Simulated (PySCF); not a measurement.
**Computed properties of Ga(H)2(F)(HOMe) (CH₆FGaO), SMILES CO.[F][GaH2] (of its parts, which are bonded in the computed structure), neutral, multiplicity 1**

Ga(H)2(F)(HOMe) (CH6FGaO), SMILES CO.[F][GaH2] (of its parts, which are bonded in the computed structure), neutral, multiplicity 1. Geometry: TPSSh-D3(BJ)/def2-SVP. The structure was generated by enumeration; whether it is a known compound was not checked. The values are those of a single conformer. All values are computed for the isolated molecule unless a solvent is named; none is compared with measurement here.

**Structure.** All 24 harmonic modes at TPSSh-D3(BJ)/def2-SVP (PySCF) are real, so it is a minimum.

**Vibrations.** The strongest infrared lines (harmonic, unscaled, degenerate partners summed) lie at 691 cm⁻¹ (207 km/mol, H 95 %), 1976 cm⁻¹ (206 km/mol, H 99 %), 1993 cm⁻¹ (159 km/mol, H 99 %). The softest mode is at 77 cm⁻¹ and the zero-point energy is 43.9 kcal/mol.

**Electronic structure.** B3LYP/def2-TZVP (PySCF) places the frontier levels at -7.88 and -0.49 eV, a gap of 7.39 eV, and gives a dipole moment of 4.01 D and a mean polarisability of 46.7 bohr³. PBE/def2-TZVP (PySCF) at the same geometry gives -6.67 and -1.06 eV, so its gap is 1.78 eV narrower. An orbital gap is neither the optical nor the fundamental gap.

**Excitations.** TDA-PBE0/def2-SVPD (PySCF) has S1 at 6.55 eV (189 nm, f = 0.011, weak); the most intense of the 10 singlets computed lies at 8.49 eV (f = 0.19). T1 (TDA) is at 6.19 eV, 0.36 eV under S1. TDA-PBE/def2-SVPD (PySCF) puts S1 at 5.57 eV. No vertical singlet excitation falls in the visible range (under 3.1 eV).

**NMR.** GIAO shifts at KT2/pcSseg-1 (PySCF) (non-relativistic, atoms alike by connectivity averaged): ¹³C at 58.3 ppm against TMS; ¹H from 1.8 to 5.2 ppm against TMS; ¹⁹F at -213.4 ppm against CFCl3.
